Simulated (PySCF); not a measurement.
Gas-phase reaction: i-Si4H10 + 6 SiHCl2 → 4 H3SiSiCl3 + 2 SiH2

Energies from PySCF, thermal terms from the rigid-rotor harmonic-oscillator model, ideal gas at 1 bar. † marks an energy on the PBE0/def2-TZVP geometry and frequencies; other levels use their own. MP2 freezes the core. Open shells (unrestricted): SiHCl2 (multiplicity 2); the rest are closed-shell singlets. SiHCl2, H3SiSiCl3: computed as isolated molecules; such fragments, hydroxides, amides, oligomers or adducts are transient or little studied in the gas. MP2 isn't extrapolated to the basis-set limit.

| level | ΔH°(298 K), kJ |
|---|---|
| BLYP/def2-TZVP† | (withheld) |
| HF/def2-TZVP† | -279 |
| M06-2X/def2-TZVP† | -461 |
| MP2/def2-TZVPP† | (withheld) |
| PBE/def2-SVP | (withheld) |
| PBE/def2-TZVP† | (withheld) |
| PBE0/def2-TZVP | -412 |
| r2SCAN/def2-TZVP† | -377 |

### Question
What belongs in the gaps?

### Answer

- BLYP/def2-TZVP†, ΔH°(298 K), kJ: -400
- MP2/def2-TZVPP†, ΔH°(298 K), kJ: -500
- PBE/def2-SVP, ΔH°(298 K), kJ: -422
- PBE/def2-TZVP†, ΔH°(298 K), kJ: -401
